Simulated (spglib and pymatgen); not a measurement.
Total pair distribution g(r) of the ideal crystal, all pairs weighted alike, broadened by a Gaussian of σ = 0.08 Å:

(r (Å), g(r)): (2.0, 0.00); (2.1, 0.03); (2.2, 0.59); (2.3, 2.73); (2.4, 2.67); (2.5, 0.56); (2.6, 0.31); (2.7, 1.11); (2.8, 1.28); (2.9, 2.03); (3.0, 2.81); (3.1, 2.67); (3.2, 1.12); (3.3, 0.57); (3.4, 0.77); (3.5, 0.26); (3.6, 0.08); (3.7, 0.60); (3.8, 2.07); (3.9, 2.18); (4.0, 0.58); (4.1, 0.03); (4.2, 0.00); (4.3, 0.03); (4.4, 0.45); (4.5, 1.63); (4.6, 1.25); (4.7, 0.47); (4.8, 1.10); (4.9, 2.33); (5.0, 2.36); (5.1, 0.62); (5.2, 0.07); (5.3, 0.35); (5.4, 1.20); (5.5, 1.35); (5.6, 0.61); (5.7, 0.23); (5.8, 0.55); (5.9, 0.77); (6.0, 0.75)

Task: Which structure gives this pair distribution?
A. CaClF, P4/nmm, origin choice 1 (No. 129), a = b = 3.8765 Å, c = 6.8426 Å, α = β = γ = 90.00°
B. SnClF, Pnma (No. 62), a = 6.1468 Å, b = 4.3474 Å, c = 10.3820 Å, α = β = γ = 90.00°
C. KCaF3, Pm-3m (No. 221), a = b = c = 4.4817 Å, α = β = γ = 90.00°
D. Cs2CaF4, I4/mmm (No. 139), a = b = 4.4985 Å, c = 14.8330 Å, α = β = γ = 90.00°

Result: A, CaClF, P4/nmm, origin choice 1 (No. 129), a = b = 3.8765 Å, c = 6.8426 Å, α = β = γ = 90.00°

Other candidates: Cs2CaF4, DFT-relaxed, Materials Project mp-15157; SnClF, DFT-relaxed, Materials Project mp-27373; KCaF3, DFT-relaxed, Materials Project mp-4950.

Structure: Materials Project mp-27546, relaxed with DFT. Worked out with spglib and pymatgen to 0.01 Å.
